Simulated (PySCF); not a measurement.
disilene (H4Si2), SMILES [SiH2]=[SiH2]. Atoms are numbered in the order given.

```xyz
6

Si    -1.0774    -0.0670     0.0000
Si     1.0774     0.0670     0.0000
H     -1.8219     0.2774     1.2299
H     -1.8219     0.2774    -1.2299
H      1.8219    -0.2774    -1.2299
H      1.8219    -0.2774     1.2299
```
Charge 0, spin multiplicity 1.

The structure is a stationary point at B3LYP-D3(BJ)/def2-TZVP.

Method: PySCF with TDA-PBE/def2-TZVPD.

Vertical excitations.  State labels are in the subgroup C2h.

Computed UV-visible absorptions:
| state | symmetry | energy (eV) | λ (nm) | f | main pairs |
|---|---|---|---|---|---|
| S1 | Bu | 4.35 | 285 | 0.419 | HOMO→LUMO 86 % |
| S2 | Bg | 4.50 | 276 | 0.000 | HOMO→LUMO+1 99 % |
| S3 | Ag | 5.02 | 247 | 0.000 | HOMO→LUMO+2 97 % |
| S4 | Bu | 5.08 | 244 | 0.059 | HOMO→LUMO+3 99 % |
| S5 | Ag | 5.25 | 236 | 0.000 | HOMO−1→LUMO 99 % |
| S6 | Bg | 5.86 | 212 | 0.000 | HOMO−2→LUMO 99 % |
| S7 | Bu | 5.95 | 208 | 0.316 | HOMO→LUMO+4 94 % |
| S8 | Ag | 6.18 | 201 | 0.000 | HOMO→LUMO+5 94 % |
| S9 | Au | 6.36 | 195 | 0.122 | HOMO→LUMO+6 89 % |
| S10 | Au | 6.45 | 192 | 0.000 | HOMO−3→LUMO 98 % |
| T1 | Bu | 1.66 | 747 | 0 | HOMO→LUMO 99 % |
| T2 | Bg | 3.98 | 311 | 0 | HOMO→LUMO+1 100 % |
| T3 | Ag | 4.36 | 285 | 0 | HOMO→LUMO+2 92 % |
| T4 | Ag | 4.89 | 254 | 0 | HOMO−1→LUMO 92 % |
Triplets are in the Tamm–Dancoff approximation.
